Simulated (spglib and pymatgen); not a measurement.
Here is the system:

```
CELL_PARAMETERS angstrom
     -1.98362     1.98362     6.30131
      1.98362    -1.98362     6.30131
      1.98362     1.98362    -6.30131
ATOMIC_POSITIONS crystal
  Gd 0.66096 0.66096 0.00000
  Gd 0.33904 0.33904 0.00000
  Te 0.00000 0.00000 0.00000
  O  0.75000 0.25000 0.50000
  O  0.25000 0.75000 0.50000
```

### Question
Reduce this cell to its standard setting and name the space group.

### Answer
Tetragonal, point group 4/mmm, Pearson symbol tI10; the primitive cell holds 5 atoms. Sites, in one of the equivalent choices of origin:

Space group I4/mmm (No. 139); a = 3.9672 Å, b = 3.9672 Å, c = 12.6026 Å, α = 90.00°, β = 90.00°, γ = 90.00°

```json
[
 {"atom": "Gd", "site": "4e", "symmetry": "4mm", "x": "0.0000", "y": "0.0000", "z": "0.3390"},
 {"atom": "Te", "site": "2a", "symmetry": "4/mmm", "x": "0.0000", "y": "0.0000", "z": "0.0000"},
 {"atom": "O", "site": "4d", "symmetry": "-4m2", "x": "0.0000", "y": "0.5000", "z": "0.2500"}
]
```

The structure is the DFT-relaxed one (GGA, GGA+U or r2SCAN) of Materials Project entry mp-16035. By spglib and pymatgen, symprec 0.01 Å.
